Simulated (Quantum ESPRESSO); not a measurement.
Field gradients of Cs2KAsI6 from the PAW reconstruction of the field gradient on a scalar-relativistic PBE ground state (a modified build of Quantum ESPRESSO, JTH datasets). The input of pw.x:

```
&CONTROL
  calculation = 'scf'
  prefix = 'x'
  pseudo_dir = './pseudo'
  outdir = './out'
  tprnfor = .true.
/
&SYSTEM
  ibrav = 0
  nat = 10
  ntyp = 4
  ecutwfc = 40
  ecutrho = 160
  occupations = 'fixed'
  nbnd = 46
/
&ELECTRONS
  conv_thr = 1e-11
/
ATOMIC_SPECIES
K 39.098 K.GGA_PBE-JTH.UPF
Cs 132.905 Cs.GGA_PBE-JTH.UPF
As 74.922 As.GGA_PBE-JTH.UPF
I 126.904 I.GGA_PBE-JTH.UPF
CELL_PARAMETERS angstrom
    0.000000000000     6.283375000000     6.283375000000
    6.283375000000     0.000000000000     6.283375000000
    6.283375000000     6.283375000000     0.000000000000
ATOMIC_POSITIONS crystal
K      0.500000000000     0.500000000000     0.500000000000
Cs     0.750000000000     0.750000000000     0.750000000000
Cs     0.250000000000     0.250000000000     0.250000000000
As     0.000000000000     0.000000000000     0.000000000000
I      0.770690000000     0.229310000000     0.229310000000
I      0.229310000000     0.770690000000     0.770690000000
I      0.229310000000     0.770690000000     0.229310000000
I      0.770690000000     0.229310000000     0.770690000000
I      0.229310000000     0.229310000000     0.770690000000
I      0.770690000000     0.770690000000     0.229310000000
K_POINTS automatic
3 3 3 0 0 0
```
The cell comes from the Materials Project (a computed structure). It is Cs2KAsI6 in Fm-3m; whether this form has been observed was not checked. Stability against distortions was not tested.

Vzz is the sum of three terms, each taken along its main axis: the smooth valence density, the ions (nucleus and frozen core) with the augmentation charges of all other spheres, and the all-electron minus smooth density in the atom's own sphere. The split hangs on the datasets.  Cores are frozen. I had no test against all-electron runs. Spin–orbit coupling is left out, a limit on I.

```
site                         smooth valence density  ions and other spheres  own sphere  Vzz (a.u.)
---------------------------  ----------------------  ----------------------  ----------  ----------
I (atoms 5, 6, 7, 8, 9, 10)                  -0.079                   0.128         ___         ___
```

Task: What belongs in the gaps?

Result: 
- I (atoms 5, 6, 7, 8, 9, 10), own sphere: 4.846
- I (atoms 5, 6, 7, 8, 9, 10), Vzz (a.u.): 4.896
